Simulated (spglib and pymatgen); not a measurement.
Space group I4mm (No. 107); a = b = 5.337 Å, c = 7.757 Å, α = β = γ = 90.00°

```json
[
 {"atom": "Sr", "site": "4b", "symmetry": "2mm.", "x": "0.0000", "y": "0.5000", "z": "0.2494"},
 {"atom": "H", "site": "8c", "symmetry": "..m", "x": "0.2785", "y": "0.2785", "z": "0.4943"},
 {"atom": "H", "site": "2a", "symmetry": "4mm", "x": "0.0000", "y": "0.0000", "z": "0.2395"},
 {"atom": "Rh", "site": "2a", "symmetry": "4mm", "x": "0.0000", "y": "0.0000", "z": "0.0077"}
]
```

In the conventional cell, repeated periodically, the Rh atom at (0.0000, 0.0000, 0.0077) of the first cell is replaced by Sc; no atom relaxes.

Q: Which space group has the crystal after this change?

A: Tetragonal, point group 4mm (order 8, from 8), Pearson symbol tP16. Geometry alone; nothing is said of energy. Sites in one of the equivalent settings:

Space group P4mm (No. 99); a = b = 5.3367 Å, c = 7.7566 Å, α = β = γ = 90.00°

```json
[
 {"atom": "Sr", "site": "2c", "symmetry": "2mm.", "x": "0.0000", "y": "0.5000", "z": "0.2494"},
 {"atom": "H", "site": "4d", "symmetry": "..m", "x": "0.2785", "y": "0.2785", "z": "0.4943"},
 {"atom": "H", "site": "1a", "symmetry": "4mm", "x": "0.0000", "y": "0.0000", "z": "0.2395"},
 {"atom": "Sc", "site": "1a", "symmetry": "4mm", "x": "0.0000", "y": "0.0000", "z": "0.0077"},
 {"atom": "Sr", "site": "2c", "symmetry": "2mm.", "x": "0.0000", "y": "0.5000", "z": "0.7494"},
 {"atom": "H", "site": "4d", "symmetry": "..m", "x": "0.2215", "y": "0.2215", "z": "0.9943"},
 {"atom": "H", "site": "1b", "symmetry": "4mm", "x": "0.5000", "y": "0.5000", "z": "0.7395"},
 {"atom": "Rh", "site": "1b", "symmetry": "4mm", "x": "0.5000", "y": "0.5000", "z": "0.5077"}
]
```

Coordinates from mp-35152 of the Materials Project (computed, not measured). By spglib and pymatgen, symprec 0.01 Å.
